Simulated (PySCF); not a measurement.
Gas-phase reaction: 2 C2H6 + 2 C3H4 (allene) ⇌ 5 C2H4

Energies from PySCF, thermal terms from the rigid-rotor harmonic-oscillator model, ideal gas at 1 bar. Table values come from the NASA 1993 polynomials. † marks an energy on the PBE0/def2-TZVP geometry and frequencies. MP2 and CCSD(T) freeze the core. All species are closed-shell singlets. MP2 isn't extrapolated to the basis-set limit; its ΔH°(298 K) is 76.7 kJ in def2-SVP and 67.5 kJ in def2-TZVPP. CCSD(T) isn't extrapolated to the basis-set limit; its ΔH°(298 K) is 57.3 kJ in def2-SVP and 50.7 kJ in def2-TZVPP. The harmonic model lacks anharmonicity and excited electronic states, which grow with temperature; levels with a mode under 35 cm⁻¹ are left out. Internal rotation in C2H6 is treated as a harmonic vibration of one conformer, which makes the entropy rough.

log10 K (1 bar standard state):

| T (K) | table | CCSD(T)/def2-TZVPP† | HF/def2-TZVP† | MP2/def2-TZVPP† | PBE/def2-TZVP† | PBE0/def2-QZVP† |
|---|---|---|---|---|---|---|
| 1200 | 5.5 | 5.5 | 6.9 | 4.8 | 3.6 | 3.7 |
| 1400 | 5.7 | 5.8 | 6.9 | 5.1 | 4.1 | 4.2 |
| 1800 | 6.0 | 6.0 | 6.9 | 5.6 | 4.8 | 4.8 |
| 2000 | 6.1 | 6.1 | 6.9 | 5.7 | 5.0 | 5.0 |
| 2500 | 6.3 | 6.2 | 6.9 | 5.9 | 5.3 | 5.4 |
Ten kJ in ΔG° is worth 0.44 decades in K at 1200 K and 0.21 at 2500 K.
